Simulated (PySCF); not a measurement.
A structure optimised at PBE-D3(BJ)/def2-SVP, used in a PySCF frequency run:

```
As
C 1 1.9856
H 2 1.1071 1 109.86
H 2 1.1097 3 108.90 1 121.10
H 2 1.1097 3 108.90 4 117.81
C 1 1.9856 2 95.62 3 180.00
H 6 1.1071 1 109.86 2 180.00
H 6 1.1097 7 108.90 1 121.10
H 6 1.1097 7 108.90 8 117.81
```
Charge 0, spin multiplicity 2.

Question: Write its SMILES, formula and point group.

Answer: C[As]C, C2H6As, C2v

Question: What are its rotational constants (standard atomic weights)?

Answer: 10.845, 6.7082, 4.3787 GHz
